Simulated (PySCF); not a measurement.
Gas-phase reaction: SiH₂Cl₂ + SiH ⇌ 2 SiHCl + H

Method: PySCF energies plus ideal-gas RRHO corrections (1 bar). † marks an energy on the PBE0/def2-TZVP geometry and frequencies; other levels use their own. MP2 and CCSD(T) freeze the core. 6-31G* has spherical d functions here. Open shells (unrestricted): SiH (multiplicity 2, electronic degeneracy 4), H (multiplicity 2); the rest are closed-shell singlets. Spin-orbit splitting is ignored; it lowers the true energy and changes the entropy of SiH. SiHCl: computed as isolated molecules; such fragments, hydroxides, amides, oligomers or adducts are transient or little studied in the gas. MP2 isn't extrapolated to the basis-set limit; its ΔH°(298 K) is 280.4 kJ in def2-SVP and 280.9 kJ in def2-TZVPP. CCSD(T) isn't extrapolated to the basis-set limit; its ΔH°(298 K) is 273.7 kJ in def2-SVP and 280.7 kJ in def2-TZVPP. The harmonic model lacks anharmonicity and excited electronic states, which grow with temperature; levels with a mode under 35 cm⁻¹ are left out. Warning, large T1 diagnostic: SiH (CCSD(T)/def2-TZVPP†).

| level | ΔE electronic, kJ | ΔH°(298 K), kJ | ΔS°(298 K), J/K | ΔG°(1600 K), kJ |
|---|---|---|---|---|
| CCSD(T)/def2-TZVPP† | 301 | 281 | 132 | 63 |
| HF/6-31G* | 292 | 270 | 134 | 48 |
| M06-2X/def2-TZVP† | 288 | 268 | 132 | 50 |
| MP2/def2-SVP† | 301 | 280 | 132 | 63 |
| PBE/def2-TZVP† | 276 | 256 | 132 | 38 |
| PBE0/def2-SVP† | 296 | 276 | 132 | 58 |
| PBE0/def2-TZVP | 298 | 278 | 132 | 60 |
ΔH° is lowest at PBE/def2-TZVP† and highest at CCSD(T)/def2-TZVPP†. No reference value is set beside these.
